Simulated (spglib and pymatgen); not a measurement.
```yaml
crystal:
  lattice:
    - [7.82220, 0.00000, 0.00000]
    - [-3.91110, 6.77422, 0.00000]
    - [0.00000, 0.00000, 5.08394]
  atoms:
    - { symbol: Ba, position: [0.33333, 0.66667, 0.75000] }
    - { symbol: Ba, position: [0.66667, 0.33333, 0.25000] }
    - { symbol: Tl, position: [0.14687, 0.29375, 0.25000] }
    - { symbol: Tl, position: [0.85313, 0.70625, 0.75000] }
    - { symbol: Tl, position: [0.85313, 0.14687, 0.75000] }
    - { symbol: Tl, position: [0.14687, 0.85313, 0.25000] }
    - { symbol: Tl, position: [0.70625, 0.85313, 0.25000] }
    - { symbol: Tl, position: [0.29375, 0.14687, 0.75000] }
```

### Question
Compute the reciprocal basis b1, b2, b3 (a_i·b_j = 2π δ_ij).

### Answer
rows in 1/Å:
```
0.8033  0.4638  0.0000
0.0000  0.9275  0.0000
0.0000  0.0000  1.2359
```

Zone volume 0.9208 Å⁻³.

### Question
Reduce the Γ-centred 5×5×7 Monkhorst–Pack mesh by symmetry and time reversal: how many points are left?

### Answer
20 of 175.

The structure is the DFT-relaxed one (GGA, GGA+U or r2SCAN) of Materials Project entry mp-984725. By spglib and pymatgen, symprec 0.01 Å.
